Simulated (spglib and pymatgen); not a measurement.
A powder of CsNb6I11 is hexagonal.

Simulated powder pattern, Cu Kα1, λ = 1.54056 Å (kinematic, ideal powder, no thermal factors, no anomalous dispersion; the 18 strongest lines at most, above 1 %, up to 2θ = 90°):

```csv
2θ (°),I/Imax (%)
9.05,42
11.61,100
23.35,31
25.19,26
27.08,92
27.37,90
28.26,31
30.80,13
33.87,16
36.28,12
38.13,24
38.89,70
40.01,13
40.92,27
42.99,54
44.72,13
50.58,17
56.48,12
```

Assign Miller indices and find the cell.

Centring P, a = b = 11.279 Å, c = 12.150 Å, α = β = 90.00°, γ = 120.00°. Lines: 9.05° (1 0 -1 0), 11.61° (1 0 -1 1), 23.35° (2 0 -2 2), 25.19° (2 1 -3 1), 27.08° (1 1 -2 3), 27.37° (3 0 -3 0), 28.26° (2 1 -3 2), 30.80° (1 0 -1 4), 33.87° (3 1 -4 1), 36.28° (3 1 -4 2), 38.13° (1 0 -1 5), 38.89° (2 2 -4 3), 40.01° (3 1 -4 3), 40.92° (3 2 -5 1), 42.99° (3 2 -5 2), 44.72° (0006), 50.58° (3 2 -5 4), 56.48° (6 0 -6 0). The structure behind the pattern has space group P6₃22 (No. 182); the lines alone need not fix it.

Structure: Materials Project mp-570455, relaxed with DFT. Analysis: spglib and pymatgen, 0.01 Å.
